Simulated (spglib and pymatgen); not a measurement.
**DyBr$_{3}$: a form to analyse**

The cell below is in an arbitrary setting: basis, origin, orientation and order of atoms are not standard.

```xyz
8
Lattice="9.9723 0.0000 0.0000 9.9723 0.0000 -3.7362 -4.9861 8.6362 -3.7362" Properties=species:S:1:pos:R:3 pbc="T T T"
Br     9.9571     2.5164    -2.4945
Br    -1.8373     5.6724    -2.4945
Br    13.1211     4.3432    -4.3626
Br     6.3128     2.5164    -2.4945
Br     4.9710     7.4992    -4.3626
Br     1.3267     7.4992    -4.3626
Dy    13.1211     6.4472    -6.2307
Dy     8.1350     3.5684    -4.3626
```

### Question
Determine the space group and list the independent atoms.

### Answer
Hexagonal, point group 6/mmm, Pearson symbol hP8; the primitive cell holds 8 atoms. Sites, in one of the equivalent choices of origin:

Space group P6₃/mmc (No. 194); a = b = 9.972 Å, c = 3.736 Å, α = β = 90.00°, γ = 120.00°

| atom | site | symmetry | x | y | z |
|---|---|---|---|---|---|
| Dy | 2d | -6m2 | 0.6667 | 0.3333 | 0.2500 |
| Br | 6h | mm2 | 0.2115 | 0.4230 | 0.2500 |

Coordinates from mp-864982 of the Materials Project (computed, not measured). Worked out with spglib and pymatgen to 0.01 Å.
